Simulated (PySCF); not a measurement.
Gas-phase reaction: SiH3 + SiF2 + 2 C3H8 = H + 2 (CH3)3SiF

Energies from PySCF (xtb for GFN2), thermal terms from the rigid-rotor harmonic-oscillator model, ideal gas at 1 bar. † marks an energy on the PBE0/def2-TZVP geometry and frequencies; other levels use their own. MP2 and CCSD(T) freeze the core. 6-31G* has spherical d functions here. Open shells (unrestricted): SiH3 (multiplicity 2), H (multiplicity 2); the rest are closed-shell singlets. GFN2 has no spin-polarisation term. B3LYP is the form with VWN-RPA correlation. MP2 isn't extrapolated to the basis-set limit. CCSD(T) isn't extrapolated to the basis-set limit.

```tsv
level	ΔH°(298 K), kJ
B3LYP/def2-TZVP†	-225
CCSD(T)/def2-SVP†	[?]
GFN2-xTB	[?]
HF/6-31G*	-237
HF/def2-TZVP†	[?]
MP2/def2-TZVPP†	-300
PBE/def2-SVP	-233
PBE/def2-TZVP†	[?]
PBE0/def2-TZVP	-270
```

Task: Some entries are withheld; supply them.

Result: 
- CCSD(T)/def2-SVP†, ΔH°(298 K), kJ: -202
- GFN2-xTB, ΔH°(298 K), kJ: 72
- HF/def2-TZVP†, ΔH°(298 K), kJ: -247
- PBE/def2-TZVP†, ΔH°(298 K), kJ: -249
